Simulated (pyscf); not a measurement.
A first-order saddle from PySCF, ωB97X-D3(BJ)/def2-SVP:

```xyz
5

F      2.1093     1.2275     0.0104
C      1.0624     0.5156    -0.1116
C      0.0469    -0.1399    -0.1574
F     -1.0368    -0.8048    -0.1296
F      1.0133    -0.3943    -1.9760
```
Charge 0, spin multiplicity 2.

Surface: doublet, charge 0. Lowest wavenumbers (cm⁻¹): 342i, 207, 241, 291, 295.

**Question.** What reaction is this the transition state of?

**Answer.** F–C•=C(F)–F (SMILES F[C]=C(F)F) ⇌ F–C•=C(F)–F (SMILES F[C]=C(F)F), a group migration read from left to right: C–F broken and C–F formed. At CCSD(T)/def2-TZVPP + ΔMP2(QZVPP) it lies +272.3 kJ/mol from the left side and +272.3 kJ/mol from the right (each side as separated species at their lowest minima found). One saddle was located; it need not be the lowest between these sides. The CCSD(T) − MP2 part came from the unnamed code, without density fitting, on the same reference. A UHF reference is spin-contaminated (<S²> up to 0.96), which harms MP2 most.
